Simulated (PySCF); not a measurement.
Constitutional and geometric isomers with formula C2H3NO. Isolated molecules, 0 K electronic values unless said otherwise. One relaxed conformer stands for each flexible species; it need not be the lowest. Strings in code marks are SMILES.

The vertical ionisation energy (Delta-SCF) from two functionals at the same geometries (B3LYP-D3(BJ)/def2-TZVP), both in PySCF: PBE-D3(BJ)/def2-TZVP and B3LYP-D3(BJ)/def2-TZVP. B3LYP has the VWN-RPA correlation part, as in Gaussian. Delta-SCF ions had no search for a lower state. 

```tsv
species	B3LYP-D3(BJ)/def2-TZVP (eV)
`C1(/OC1)=N\[H]`	10.50
`N=C=CO`	8.63
`OC#CN`	8.56
`NC=C=O`	9.32
```

Question: What does PBE-D3(BJ)/def2-TZVP give for each?

Answer: 
- `C1(/OC1)=N\[H]`: 10.26
- `N=C=CO`: 8.41
- `OC#CN`: 8.38
- `NC=C=O`: 9.18
Over these rows, drawn at random from the members with no instability flagged (it was tested for open shells, ions and some series alone), PBE minus B3LYP-D3(BJ): mean -0.19 eV, from -0.24 eV to -0.14 eV.
